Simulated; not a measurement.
System: PtSe2/PtSe2 (commensurate twisted bilayer).

The cell holds 42 atoms: 14 Pt and 28 Se. Cell: a = 9.895 Å, b = 9.895 Å, c = 39.800 Å, α = 90.0°, β = 90.0°, γ = 120.0°. It derives from Pt1Se2. Regions: layer 1 (PtSe2), 21 atoms (7 Pt and 14 Se); layer 2 (PtSe2), 21 atoms (7 Pt and 14 Se). Vacuum lies along c.

The structure was relaxed with PBE-D3(BJ) (ions only). In the band run's own cell and settings the largest force is 0.10 eV/Å. The runs that relaxed it are not among those shown. Spin-orbit coupling is left out unless a run names it.

Gaps computed with an electronic-structure code without a self-energy: PBE 0.62 eV.

**Question.** Estimate the G0W0@PBE gap with 3×3×1 mesh, 1938 empty bands, screening to 52 eV, PAW set soft_1 files.

About 1.14 eV: on its mesh the run moves the gap from 0.66 eV by +0.53 eV, and the mesh misses the edges by 0.05 eV. Bands and cutoff are finite, so the gap is not at the basis limit. The miss can reach some tenths of an eV and take either sign; the mesh is an error of its own. The mesh in the plane is coarse for a sheet; gap and any exciton binding can still move on denser ones. The runs have no spin polarisation. For a closed low-spin shell that is the natural state; where a d or f shell is open it is a constraint, and the gap is then not the crystal's own. With d states at the gap, one-shot GW leans hard on its start. The many-body steps are scalar-relativistic: spin-orbit coupling is not in them.

Wall times in the study that this comes from, which may hold more runs than are used here (PBE, PtSe2, 42 atoms, k-mesh 3×3×1, cutoff 420 eV), all on 1 × NVIDIA GB200 (shared by up to 2 runs) with 32 threads of Arm Neoverse V2, shared host:

| run | empty bands | screening cutoff | frequencies | wall time |
| --- | --- | --- | --- | --- |
| SCF and bands | – | – | – | 30 s |
| G0W0 | 1938 | 52 eV | contour deformation | 3.9 min |

[Runs of the session that timed out or met a known fault of the program may be left out.]

[Cells called generated may have been cut or substituted from an entry of the Crystallography Open Database or the Materials Project.]

[Hosts, paths, dates, database ids (printed as entryN), source tags and the programs' standing remarks are cut or masked in the printed files.]
